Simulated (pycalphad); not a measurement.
Computed with pycalphad from the COST 507 light-alloy database (1999), at 1 atm. These are 1990s assessments: newer ones move some temperatures and phases. Amounts are mole fractions of atoms. Diffusion is slow at the low end, where real alloys seldom reach equilibrium.

Question: Give the equilibrium state of Mn-83.38Ti (wt.%) at 597 °C.

Answer: BCC_A2, fraction 0.998, with 83.3 Ti wt.%; HCP_A3, fraction 0.002, with 99.49 Ti wt.%.

Question: Give the equilibrium state of Mn-83.38Ti (wt.%) at 237 °C.

Answer: HCP_A3, fraction 0.704, with 99.98 Ti wt.%; ALPHA_TIMN, fraction 0.296, with 46.6 Ti wt.%.

Database names, with the compositions (at.%) that they take in these runs: ALPHA_TIMN: Mn 50 Ti 50. BCC_A2 is bcc; HCP_A3 is hcp.
